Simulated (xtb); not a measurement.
C4H9O (SMILES [CH2]CCCO), doublet, from a rough starting geometry; GFN2-xTB run with xtb.

Input for xtb:
```
$ xtb mol.xyz --gfn 2 --uhf 1 --opt vtight --json

# file mol.xyz
14

C     -1.60305586     0.30108745     0.86023834
C     -1.16460279    -0.30552826    -0.41337882
C      0.32530800    -0.65720214    -0.34842179
C      1.14827525     0.58141648    -0.22323105
O      2.54817425     0.33656714    -0.20431830
H     -1.37742717    -0.09822499     1.83497653
H     -2.21767063     1.23890228     0.79115137
H     -1.38780557     0.35187773    -1.25867059
H     -1.75021775    -1.31331667    -0.52545569
H      0.49195525    -1.32143263     0.47106518
H      0.63723164    -1.18445969    -1.29462478
H      0.88168507     1.09193921     0.71081802
H      0.98184634     1.23201425    -1.02466399
H      2.70437598    -0.27834229     0.47948309
```

**Question.** Write the output that xtb gives for this input, abridged.

**Answer.** 
```
   ID    Z sym.   atoms
    1    6 C      1-4
    2    8 O      5
    3    1 H      6-14

           -------------------------------------------------
          |                Calculation Setup                |
           -------------------------------------------------

           -------------------------------------------------
          |                 G F N 2 - x T B                 |
           -------------------------------------------------

          ...................................................
          :                      SETUP                      :
          :.................................................:
          :  # basis functions                  29          :
          :  # atomic orbitals                  29          :
          :  # shells                           19          :
          :  # electrons                        31          :
          :  max. iterations                   250          :
          :  Hamiltonian                  GFN2-xTB          :
          :  restarted?                      false          :
          :  GBSA solvation                  false          :
          :  PC potential                    false          :
          :  electronic temp.          300.0000000     K    :
          :  accuracy                    1.0000000          :
          :  -> integral cutoff          0.2500000E+02      :
          :  -> integral neglect         0.1000000E-07      :
          :  -> SCF convergence          0.1000000E-05 Eh   :
          :  -> wf. convergence          0.1000000E-03 e    :
          :  Broyden damping             0.4000000          :
          :  net charge                          0          :
          :  unpaired electrons                  1          :
          ...................................................

 iter      E             dE          RMSdq      gap      omega  full diag
   1    -17.2855776 -0.172856E+02  0.380E+00    9.38       0.0  T
   2    -17.3182554 -0.326779E-01  0.212E+00    9.33       1.0  T
   3    -17.3188972 -0.641747E-03  0.806E-01    9.38       1.0  T
   4    -17.3191214 -0.224176E-03  0.117E-01    9.20       1.0  T
   5    -17.3191447 -0.233407E-04  0.658E-02    9.23       1.0  T
   6    -17.3191463 -0.156670E-05  0.117E-02    9.23       2.3  T
   7    -17.3191466 -0.349930E-06  0.500E-03    9.23       5.3  T
   8    -17.3191466 -0.169922E-07  0.904E-04    9.23      29.6  T
   9    -17.3191466 -0.630600E-09  0.239E-04    9.23     111.7  T

[...]
 * total energy  :   -17.1220778 Eh     change       -0.6855506E-05 Eh
 * total energy  :   -17.1220829 Eh     change       -0.5150600E-05 Eh
 * total energy  :   -17.1220846 Eh     change       -0.1690696E-05 Eh
 * total energy  :   -17.1220853 Eh     change       -0.6978512E-06 Eh
 * total energy  :   -17.1220859 Eh     change       -0.6441756E-06 Eh
 * total energy  :   -17.1220867 Eh     change       -0.7574407E-06 Eh
 * total energy  :   -17.1220872 Eh     change       -0.5182652E-06 Eh
 * total energy  :   -17.1220874 Eh     change       -0.1983153E-06 Eh
 * total energy  :   -17.1220875 Eh     change       -0.1156265E-06 Eh
 * total energy  :   -17.1220876 Eh     change       -0.1084833E-06 Eh
 * total energy  :   -17.1220877 Eh     change       -0.1045571E-06 Eh
 * total energy  :   -17.1220878 Eh     change       -0.8204638E-07 Eh
   *** GEOMETRY OPTIMIZATION CONVERGED AFTER 18 ITERATIONS ***
         :: total energy             -17.122087828988 Eh    ::
[...]
    14   1 H        0.805     0.286     0.766     1.374

 Mol. C6AA /au·bohr⁶  :       1390.515203
 Mol. C8AA /au·bohr⁸  :      29221.871719
 Mol. α(0) /au        :         56.001808

Wiberg/Mayer (AO) data.
largest (>0.10) Wiberg bond orders for each atom

 ---------------------------------------------------------------------------
     #   Z sym  total        # sym  WBO       # sym  WBO       # sym  WBO
 ---------------------------------------------------------------------------
     1   6 C    3.196 --     2 C    1.106     7 H    0.986     6 H    0.985
     2   6 C    3.998 --     1 C    1.106     3 C    0.977     8 H    0.973
                             9 H    0.925
     3   6 C    3.995 --     4 C    0.997    11 H    0.978     2 C    0.977
                            10 H    0.976
     4   6 C    3.955 --     5 O    1.000     3 C    0.997    13 H    0.973
                            12 H    0.966
     5   8 O    1.967 --     4 C    1.000    14 H    0.903
     6   1 H    0.999 --     1 C    0.985
     7   1 H    0.999 --     1 C    0.986
     8   1 H    0.998 --     2 C    0.973
     9   1 H    0.994 --     2 C    0.925
    10   1 H    0.999 --     3 C    0.976
    11   1 H    0.998 --     3 C    0.978
    12   1 H    1.000 --     4 C    0.966
    13   1 H    0.998 --     4 C    0.973
    14   1 H    0.918 --     5 O    0.903
 ---------------------------------------------------------------------------

Topologies differ in total number of bonds
Writing topology from bond orders to xtbtopo.mol

molecular dipole:
                 x           y           z       tot (Debye)
 q only:       -0.345      -0.334       0.187
   full:       -0.446      -0.452       0.345       1.836
molecular quadrupole (traceless):
                xx          xy          yy          xz          yz          zz
 q only:       -2.749      -2.174       1.380       3.696      -0.226       1.369
  q+dip:       -5.682      -3.431       2.398       5.100      -0.616       3.284
   full:       -4.637      -3.237       2.085       5.157      -0.607       2.552

optimized geometry written to: xtbopt.xyz

           -------------------------------------------------
          | TOTAL ENERGY              -17.122087828988 Eh   |
          | GRADIENT NORM               0.000043450833 Eh/α |
          | HOMO-LUMO GAP               9.675090929272 eV   |
           -------------------------------------------------

normal termination of xtb
```
